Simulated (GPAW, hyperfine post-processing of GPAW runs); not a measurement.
# LiMn3O4F2: isotropic lines and sites in a paramagnetic 7Li spectrum

Calculated values: DFT, revPBE+U, plane-wave PAW, GPAW setups, collinear spin, scalar-relativistic (GPAW), contact and point-dipole shifts scaled to 298 K with Θ = 0 K (a pure Curie law); spin-only moments, above the ordering temperature.

```cif
data_structure
_symmetry_space_group_name_H-M 'P 1'
_symmetry_Int_Tables_number 1
_cell_length_a 4.9274
_cell_length_b 5.2739
_cell_length_c 5.3802
_cell_angle_alpha 63.217
_cell_angle_beta 89.162
_cell_angle_gamma 63.941
_cell_volume 109.16
loop_
_atom_site_label
_atom_site_type_symbol
_atom_site_fract_x
_atom_site_fract_y
_atom_site_fract_z
_atom_site_occupancy
Mn1 Mn 0.65220 0.70492 0.96473 1
Mn2 Mn 0.31823 0.31772 0.03597 1
Mn3 Mn 0.14719 0.70691 0.44490 1
F4 F 0.57420 0.19283 0.72462 1
F5 F 0.72057 0.18264 0.25164 1
O6 O 0.02331 0.53228 0.24738 1
O7 O 0.94830 0.51209 0.76013 1
O8 O 0.29561 0.75233 0.75855 1
O9 O 0.38270 0.87675 0.18981 1
Li10 Li 0.93767 0.22153 0.62227 1
```

7Li MAS at 7.05 T (116.7 MHz), 40 kHz, 298 K; contact and dipolar shift alone, no orbital or quadrupolar part; lines under 1.5 % of the strongest are left out. Lines of the NMR spectrum (strongest = 100):

| position (ppm) | intensity |
| --- | --- |
| 287.1 | 3.6 |
| 630.0 | 21 |
| 972.8 | 100 |
| 1315.7 | 20 |
| 1658.5 | 4.1 |

**Question.** Which lines are isotropic ones rather than spinning sidebands, and which Li atoms give them?

Sidebands are spaced by 343 ppm (the spinning rate over the resonance of 116.7 MHz). An isotropic line need not be the tallest: it is the area-weighted centre of its own family of sidebands, and the one that stays put when the rate is changed. Isotropic shifts: 973 ppm for atom 10 (12 Mn through links of 82 to 141° (15)), reduced anisotropy 496 ppm.

Wall times in the study that this comes from, which may hold more runs than are used here (GPAW, SCF, LiMn3O4F2, 10 atoms, k-mesh 5×5×4), all on 4 MPI ranks of Arm Neoverse V2, shared host:

| level | cutoff | runs | wall time |
| --- | --- | --- | --- |
| revPBE+U, spin-polarised | 500 eV | 6 | 2.2 to 2.7 min each |
| revPBE, spin-polarised | 500 eV | 1 | 2.4 min |
| LDA+U, spin-polarised | 500 eV | 1 | 2.3 min |
| revPBE+U, spin-polarised | 650 eV | 1 | 2.9 min |

[Logs are printed without paths, hosts, clocks, repeated set-up lines and the standing remarks that a program may print on its own settings, such as how far it seeks lower states.]

[Hosts, paths, dates, database ids (printed as entryN), source tags and the programs' standing remarks are cut or masked in the printed files.]
